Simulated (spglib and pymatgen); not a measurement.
# MnSeO4 in Cmcm

Space group Cmcm (No. 63); a = 5.560 Å, b = 8.377 Å, c = 6.780 Å, α = β = γ = 90.00°

```
atom  site  symmetry       x       y       z
----  ----  --------  ------  ------  ------
Mn      4a     2/m..  0.0000  0.0000  0.0000
Se      4c       m2m  0.0000  0.3524  0.2500
O       8f       m..  0.0000  0.2460  0.0474
O       8g       ..m  0.2451  0.4695  0.2500
```

**Question.** Expand the sites to the full conventional cell.

**Answer.** 24 atoms, in fractional coordinates:

| atom | x | y | z |
|---|---|---|---|
| Mn | 0.0000 | 0.0000 | 0.0000 |
| Mn | 0.0000 | 0.0000 | 0.5000 |
| Mn | 0.5000 | 0.5000 | 0.0000 |
| Mn | 0.5000 | 0.5000 | 0.5000 |
| Se | 0.0000 | 0.3524 | 0.2500 |
| Se | 0.0000 | 0.6476 | 0.7500 |
| Se | 0.5000 | 0.1476 | 0.7500 |
| Se | 0.5000 | 0.8524 | 0.2500 |
| O | 0.0000 | 0.2460 | 0.0474 |
| O | 0.0000 | 0.2460 | 0.4526 |
| O | 0.0000 | 0.7540 | 0.5474 |
| O | 0.0000 | 0.7540 | 0.9526 |
| O | 0.5000 | 0.2540 | 0.5474 |
| O | 0.5000 | 0.2540 | 0.9526 |
| O | 0.5000 | 0.7460 | 0.0474 |
| O | 0.5000 | 0.7460 | 0.4526 |
| O | 0.2451 | 0.4695 | 0.2500 |
| O | 0.2451 | 0.5305 | 0.7500 |
| O | 0.2549 | 0.0305 | 0.7500 |
| O | 0.2549 | 0.9695 | 0.2500 |
| O | 0.7451 | 0.0305 | 0.7500 |
| O | 0.7451 | 0.9695 | 0.2500 |
| O | 0.7549 | 0.4695 | 0.2500 |
| O | 0.7549 | 0.5305 | 0.7500 |

Structure: Materials Project mp-555327, relaxed with DFT. Analysis: spglib and pymatgen, 0.01 Å.
